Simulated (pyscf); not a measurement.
Optimised with ωB97X-D3(BJ)/def2-SVP in PySCF. Correlated levels are frozen-core, on RHF or UHF. ΔMP2 is the change of the MP2 total energy from the triple- to the quadruple-zeta basis.

Problem. How much does it cost (ΔH, 298 K, CCSD(T)/def2-TZVPP + ΔMP2(QZVPP)) to split `[AlH2][O][AlH2]` at its Al–O bond into AlH₂• + •O–AlH₂?

Solution. Al–O to AlH₂• + •O–AlH₂: 138.1 kcal/mol. The radicals are drawn with the spin at the cut bond; how far it spreads was not checked. •O–AlH₂ lies 34.3 kcal/mol over its isomer [HO–AlH]•, and others may lie lower still (electronic energy, ωB97M-D3(BJ)). The CCSD(T) − MP2 part came from the unnamed code, without density fitting, on the same reference.
